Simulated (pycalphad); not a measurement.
# Effect of Zn content in Al-Zn

Source of the numbers: pycalphad with the COST 507 light-alloy database (1999); pressure 1 atm. The database dates from 1999; later assessments differ in places, in temperatures and in the compounds included. Amounts are mole fractions of atoms.

```csv
alloy,liquidus (°C),first solid,solidus (°C),phases at 347 °C
Al-1.036Zn (wt.%),?,fcc,?,fcc 1.00
Al-1.561Zn (wt.%),658,fcc,654,fcc 1.00
Al-2.059Zn (wt.%),657,fcc,652,fcc 1.00
Al-6.03Zn (wt.%),650,fcc,637,fcc 1.00
Al-7.947Zn (wt.%),647,fcc,629,fcc 1.00
```

Problem. What belongs in the gaps?

Solution. 
- Al-1.036Zn (wt.%), liquidus (°C): 659
- Al-1.036Zn (wt.%), solidus (°C): 656
